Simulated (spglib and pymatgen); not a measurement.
This cell was written in a non-standard basis with a shifted origin.

```
CELL_PARAMETERS angstrom
      3.31775     2.69726     1.17795
     -5.00362     1.72262     1.79911
      2.67270    -8.56609     3.73742
ATOMIC_POSITIONS crystal
  In 0.75277 0.64927 0.36862
  In 0.54649 0.73671 0.86862
  In 0.15103 0.04753 0.76688
  In 0.94475 0.13497 0.26688
  Nd 0.03232 0.50924 0.06775
  Nd 0.66520 0.27500 0.56775
  Rh 0.38432 0.71324 0.56775
  Rh 0.31320 0.07100 0.06775
```

Problem. Determine the space group and list the independent atoms.

Solution. Orthorhombic, point group mmm, Pearson symbol oS16; the primitive cell holds 8 atoms. Sites, in one of the equivalent choices of origin:

Space group Cmcm (No. 63); a = 4.435 Å, b = 10.261 Å, c = 7.953 Å, α = β = γ = 90.00°

| atom | site | symmetry | x | y | z |
|---|---|---|---|---|---|
| Nd | 4c | m2m | 0.0000 | 0.5664 | 0.2500 |
| In | 8f | m.. | 0.0000 | 0.1469 | 0.5509 |
| Rh | 4c | m2m | 0.0000 | 0.2856 | 0.2500 |

Structure: Materials Project mp-1206811, relaxed with DFT. Worked out with spglib and pymatgen to 0.01 Å.
